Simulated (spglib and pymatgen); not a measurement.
Film: GaFe3, P6₃/mmc (No. 194), a = b = 5.1637 Å, c = 4.2183 Å, α = β = 90.00°, γ = 120.00°.

Substrate: CaF2, Fm-3m (No. 225), a = b = c = 5.5160 Å, α = β = γ = 90.00°; face (110).

Problem. How well do low-index faces of GaFe3 match CaF2 (110)? Give a small common cell within about 3 % in length and 1 % in angle.

Solution. This is not unique; one that fits is lattice matching after Zur and McGill, cells up to 250 Å², about 3 % in length and 1 % in angle, strain as put on the film; geometry alone, chemistry at the interface ignored.

```json
[
 {"film face": "(001)", "film meshes": "none", "substrate meshes": "–", "area (Å²)": "–", "side 1 (Å)": "–", "side 2 (Å)": "–", "angle (°)": "–", "strain 1 (%)": "–", "strain 2 (%)": "–"},
 {"film face": "(100)", "film meshes": "11", "substrate meshes": "11", "area (Å²)": "236.7", "side 1 (Å)": "6.76", "side 2 (Å)": "35.10", "angle (°)": "86.3", "strain 1 (%)": "+1.3", "strain 2 (%)": "-2.6"},
 {"film face": "(110)", "film meshes": "6", "substrate meshes": "11", "area (Å²)": "236.7", "side 1 (Å)": "12.94", "side 2 (Å)": "18.29", "angle (°)": "90.0", "strain 1 (%)": "+2.2", "strain 2 (%)": "+2.3"},
 {"film face": "(101)", "film meshes": "none", "substrate meshes": "–", "area (Å²)": "–", "side 1 (Å)": "–", "side 2 (Å)": "–", "angle (°)": "–", "strain 1 (%)": "–", "strain 2 (%)": "–"}
]
```

CaF2: The structure is the DFT-relaxed one (GGA, GGA+U or r2SCAN) of Materials Project entry mp-2741.

Structure: Materials Project mp-1078766, relaxed with DFT. Analysis: spglib and pymatgen, 0.01 Å.
